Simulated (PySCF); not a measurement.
Gas-phase reaction: Al₂O + 2 AlCl₃ ⇌ AlO + 3 AlCl₂

Method: PySCF energies (xtb for GFN2) plus ideal-gas RRHO corrections (1 bar). 'Table' is the NASA 1993 thermochemical table (part measured, part estimated). After a fit of one offset per element over all species, the range-separated, M06-2X, PBE0/def2-QZVP and CCSD(T)/def2-TZVPP enthalpies, where run, lie to one side of the table for Al₂O (-34 kJ/mol), AlCl₂ (+44 kJ/mol): a fault of the table's entry, another state or a shared error of the levels is possible; this was not checked at source. S°(298 K) at PBE0/def2-TZVP differs from the NASA 1993 table for Al₂O (+6 J/mol/K); whether the harmonic model or the table's entry is off was not settled. † marks an energy on the PBE0/def2-TZVP geometry and frequencies; other levels use their own. Open shells (unrestricted): AlO (multiplicity 2), AlCl₂ (multiplicity 2); the rest are closed-shell singlets. GFN2 has no spin-polarisation term. For this reaction the table lies outside the span of B3LYP, M06-2X, PBE0, r2SCAN, ωB97M-V, ωB97X-V in their largest bases here; which side is off was not settled. The harmonic model lacks anharmonicity and excited electronic states, which grow with temperature; levels with a mode under 35 cm⁻¹ are left out. Soft modes under 120 cm⁻¹ make the harmonic entropy rough for Al₂O. The table's entry may be an old estimate for Al₂O, AlCl₃, AlO, AlCl₂ (not checked at source).

log10 K (1 bar standard state):

```
T (K)  table  BLYP/def2-TZVP†  GFN2-xTB  M06-2X/def2-TZVP†
-----  -----  ---------------  --------  -----------------
500    -45.8            -55.8     -49.0              -63.1
800    -24.8            -31.1     -26.7              -35.7
1200   -13.2            -17.5     -14.4              -20.6
1400   -10.0            -13.6     -11.0              -16.3
2500    -1.4             -3.6      -1.9               -5.1
```
Ten kJ in ΔG° is worth 1.04 decades in K at 500 K and 0.21 at 2500 K.
